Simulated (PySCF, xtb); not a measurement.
Si(CCH)2(H)(OH) (C4H4OSi), SMILES C#C[SiH](O)C#C. The values are those of a single conformer.

Harmonic wavenumbers (cm⁻¹) from GFN2-xTB (xtb) at its own minimum, in rising order: 81, 135, 136, 207, 249, 304, 306, 332, 601, 603, 651, 672, 682, 682, 689, 719, 797, 894, 2212, 2215, 2305, 3352, 3353, 3685.

What does TPSSh-D3(BJ)/def2-SVP in PySCF 2.14.0 give at its own minimum? (Estimate from the structure and the level; the computed values follow.)

93, 138, 146, 222, 249, 358, 386, 415, 595, 664, 728, 729, 741, 741, 791, 824, 886, 915, 2135, 2135, 2327, 3456, 3456, 3834. Paired by order, the mean absolute difference is 60 cm⁻¹ and the zero-point energies are 37.0 and 38.5 kcal/mol.
